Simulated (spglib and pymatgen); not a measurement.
Space group R-3, hexagonal axes (No. 148); a = 7.1185 Å, b = 7.1185 Å, c = 6.9828 Å, α = 90.00°, β = 90.00°, γ = 120.00°

```
atom  site  symmetry       x       y       z
----  ----  --------  ------  ------  ------
K       3b       -3.  0.0000  0.0000  0.5000
P       3a       -3.  0.0000  0.0000  0.0000
F      18f         1  0.0833  0.2120  0.1348
```

Question: Generate every atomic position in the conventional cell.

Answer: 24 atoms, in fractional coordinates:

```json
[
 {"atom": "K", "x": "0.0000", "y": "0.0000", "z": "0.5000"},
 {"atom": "K", "x": "0.3333", "y": "0.6667", "z": "0.1667"},
 {"atom": "K", "x": "0.6667", "y": "0.3333", "z": "0.8333"},
 {"atom": "P", "x": "0.0000", "y": "0.0000", "z": "0.0000"},
 {"atom": "P", "x": "0.3333", "y": "0.6667", "z": "0.6667"},
 {"atom": "P", "x": "0.6667", "y": "0.3333", "z": "0.3333"},
 {"atom": "F", "x": "0.0833", "y": "0.2120", "z": "0.1348"},
 {"atom": "F", "x": "0.1213", "y": "0.5380", "z": "0.8015"},
 {"atom": "F", "x": "0.1287", "y": "0.9167", "z": "0.1348"},
 {"atom": "F", "x": "0.2047", "y": "0.7500", "z": "0.5319"},
 {"atom": "F", "x": "0.2120", "y": "0.1287", "z": "0.8652"},
 {"atom": "F", "x": "0.2500", "y": "0.4547", "z": "0.5319"},
 {"atom": "F", "x": "0.4167", "y": "0.8787", "z": "0.8015"},
 {"atom": "F", "x": "0.4547", "y": "0.2047", "z": "0.4681"},
 {"atom": "F", "x": "0.4620", "y": "0.5833", "z": "0.8015"},
 {"atom": "F", "x": "0.5380", "y": "0.4167", "z": "0.1985"},
 {"atom": "F", "x": "0.5453", "y": "0.7953", "z": "0.5319"},
 {"atom": "F", "x": "0.5833", "y": "0.1213", "z": "0.1985"},
 {"atom": "F", "x": "0.7500", "y": "0.5453", "z": "0.4681"},
 {"atom": "F", "x": "0.7880", "y": "0.8713", "z": "0.1348"},
 {"atom": "F", "x": "0.7953", "y": "0.2500", "z": "0.4681"},
 {"atom": "F", "x": "0.8713", "y": "0.0833", "z": "0.8652"},
 {"atom": "F", "x": "0.8787", "y": "0.4620", "z": "0.1985"},
 {"atom": "F", "x": "0.9167", "y": "0.7880", "z": "0.8652"}
]
```

The structure is the DFT-relaxed one (GGA, GGA+U or r2SCAN) of Materials Project entry mp-4608. By spglib and pymatgen, symprec 0.01 Å.
